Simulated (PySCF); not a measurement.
Gas-phase reaction: 3 GeO + 6 Cl → 3 GeCl₂ + O₃

Computed with PySCF and rigid-rotor harmonic-oscillator thermochemistry at 1 bar. † marks an energy on the PBE0/def2-TZVP geometry and frequencies; other levels use their own. 6-31G* has spherical d functions here. Open shells (unrestricted): Cl (multiplicity 2); the rest are closed-shell singlets. Spin-orbit splitting is ignored; it lowers the true energy and changes the entropy of Cl. B3LYP is the form with VWN-RPA correlation. Ge: all electrons, no relativistic terms. Strong static correlation: O₃.

```
level            ΔH°(298 K), kJ
---------------  --------------
B3LYP/6-31G*               -961
BLYP/def2-TZVP†      (withheld)
PBE/def2-SVP              -1169
PBE/def2-TZVP†            -1146
PBE0/def2-QZVP†      (withheld)
```

Problem. Complete the blanks.

Solution. 
- BLYP/def2-TZVP†, ΔH°(298 K), kJ: -977
- PBE0/def2-QZVP†, ΔH°(298 K), kJ: -1066
